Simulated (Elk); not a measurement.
```yaml
crystal:
  lattice:
    - [4.43246, 0.00000, 0.00000]
    - [0.00000, 4.43246, 0.00000]
    - [0.00000, 0.00000, 4.43246]
  atoms:
    - { symbol: Ga, position: [0.96558, 0.49720, 0.50791] }
    - { symbol: Ga, position: [0.52907, 0.00293, 0.48654] }
    - { symbol: Ga, position: [0.50181, 0.51582, 0.00018] }
    - { symbol: Se, position: [0.00353, 0.98405, 0.00537] }
```

Method of the run: LDA (PW92), all-electron FP-LAPW, Elk's shipped species files, default APW+lo basis (Elk).

The set-up and first iterations of an Elk log for Ga₃Se (P1, 4 atoms in the cell):

```
│ Elk code version 10.2.4 │

All units are atomic (Hartree, Bohr, etc.)

│ Ground-state run starting from atomic densities │

Lattice vectors :
   8.376135458       0.000000000       0.000000000
   0.000000000       8.376135458       0.000000000
   0.000000000       0.000000000       8.376135458

Unit cell volume      :    587.6666921
Brillouin zone volume :   0.4220933682

Muffin-tin inner radius fraction :   0.1000000000E-01

Nuclei treated as point charges

Species :    1 (Ga)
 parameters loaded from : Ga.in
 name : gallium
 nuclear charge    :   -31.00000000
 electronic charge :    31.00000000
 atomic mass :    127097.2538
 muffin-tin radius :    2.400000000
 number of radial points in muffin-tin :    497
 atomic positions (lattice), magnetic fields (Cartesian) :
   1 :   0.96205000  0.51315800  0.50253900    0.00000000  0.00000000  0.00000000
   2 :   0.52554300  0.01888100  0.48116400    0.00000000  0.00000000  0.00000000
   [... lines left out ...]

Muffin-tin radius times maximum |G+k| :    7.000000000
 using average radius
Maximum |G+k| for APW functions       :    2.916666667
Maximum (1/2)|G+k|²                   :    4.253472222
Maximum |G| for potential and density :    12.00000000
 potential will be trimmed for |G| > 2 gkmax
Constant for pseudocharge density :    7
Radial integration step length :    4

G-vector grid sizes :     32    32    32
Number of G-vectors :    17071

Maximum angular momentum used for
 APW functions                      :    8
 outer part of muffin-tin           :    6
 inner part of muffin-tin           :    1

Total nuclear charge    :   -127.0000000
Total core charge       :    72.00000000
Total valence charge    :    55.00000000
Total excess charge     :    0.000000000
Total electronic charge :    127.0000000

Effective Wigner radius, rₛ :    1.033743794

Number of empty states         :   16
Total number of valence states :   44
Total number of core states    :   72

Total number of local-orbitals :   57

Exchange-correlation functional :      3     0     0
 Perdew-Wang/Ceperley-Alder, Phys. Rev. B 45, 13244 (1992)
 gradient requirement :    0
 local density approximation (LDA)

Smearing type :    0
 Gaussian
Smearing width :   0.1837470000E-02
Effective electronic temperature (K) :    580.2271348

Mixing type :    3
 Broyden mixing, J. Phys. A: Math. Gen. 17, L317 (1984)

Kohn-Sham potential initialised from atomic data
│ Self-consistent loop started │
│ Loop number : 1 │
 total energy                :     -8257.52918367
│ Loop number : 2 │
 total energy                :     -8257.52784735
RMS change in Kohn-Sham potential (target) :   0.6748974292E-01 (  0.1000000000E-05)
Absolute change in total energy (target)   :   0.1336323290E-02 (  0.1000000000E-03)
│ Loop number : 3 │
 total energy                :     -8257.42856782
RMS change in Kohn-Sham potential (target) :   0.6542668729E-01 (  0.1000000000E-05)
Absolute change in total energy (target)   :   0.9961360677E-01 (  0.1000000000E-03)
│ Loop number : 4 │
 total energy                :     -8256.53221834
RMS change in Kohn-Sham potential (target) :   0.5847542335E-01 (  0.1000000000E-05)
Absolute change in total energy (target)   :   0.9212528812     (  0.1000000000E-03)
│ Loop number : 5 │
 total energy                :     -8252.92139976
RMS change in Kohn-Sham potential (target) :   0.2136541821E-01 (  0.1000000000E-05)
Absolute change in total energy (target)   :    3.841131805     (  0.1000000000E-03)
│ Loop number : 6 │
 total energy                :     -8251.74350426
RMS change in Kohn-Sham potential (target) :   0.9599300672E-02 (  0.1000000000E-05)
Absolute change in total energy (target)   :    2.138178447     (  0.1000000000E-03)
│ Loop number : 7 │
 total energy                :     -8250.33876084
RMS change in Kohn-Sham potential (target) :   0.1009723263E-01 (  0.1000000000E-05)
   [... lines left out ...]
```

Problem. Will this run converge, and how will it end?

Solution. The run ended unconverged after 100 iterations. It gives no final result for the task that was set. The log goes on:

```
 total energy                :     -8246.46160029
RMS change in Kohn-Sham potential (target) :   0.1166188932     (  0.1000000000E-05)
   [... lines left out ...]
RMS change in Kohn-Sham potential (target) :   0.2765910454E-01 (  0.1000000000E-05)
Absolute change in total energy (target)   :   0.3878241132     (  0.1000000000E-03)
│ Loop number : 98 │
 total energy                :     -8251.65913242
RMS change in Kohn-Sham potential (target) :   0.2080070204E-01 (  0.1000000000E-05)
Absolute change in total energy (target)   :   0.4251108346     (  0.1000000000E-03)
│ Loop number : 99 │
 total energy                :     -8250.11820484
RMS change in Kohn-Sham potential (target) :   0.1590847293E-01 (  0.1000000000E-05)
Absolute change in total energy (target)   :    1.647205286     (  0.1000000000E-03)
│ Loop number : 100 │
Reached self-consistent loops maximum

Energies :
 Fermi                       :     0.177842582210
 total energy                :     -8250.62436756

Density of states at Fermi energy :    85.43998304
 (states/Hartree/unit cell)

Estimated indirect band gap :   0.3560750578E-03
 from k-point     48 to k-point     46
Estimated direct band gap   :   0.3261194202E-01
 at k-point     60

Charges :
 core                        :    72.00000000
 valence                     :    55.00000000
 interstitial                :    6.192340374
 muffin-tins (core leakage)
  species :    1 (Ga)
   atom    1                 :    29.48145294     (  0.7628371276E-03)
   atom    2                 :    29.48346920     (  0.7630532860E-03)
   atom    3                 :    29.47855258     (  0.7626600803E-03)
  species :    2 (Se)
   atom    1                 :    32.36418490     (  0.5913173505E-04)
 total in muffin-tins        :    120.8076596
 total calculated charge     :    126.9698236
 total charge                :    127.0000000
 error                       :   0.3017635790E-01

│ Self-consistent loop stopped │
```

The starting cell comes from a database of computed structures (which also holds hypothetical and non-ambient phases and stackings), without a prior relaxation at this level. Its atoms were displaced at random from the sites of space group no. 221. Values depend on the basis (sphere radii, cutoffs, local orbitals), which need not be converged.

The run was DFT, LDA (PW92), all-electron FP-LAPW, Elk's shipped species files, default APW+lo basis. Main settings of its input:

```
setting          value
-------  -------------
stype                0
swidth   0.00183747 Ha
ngridk           4 4 4
maxscl             100
```
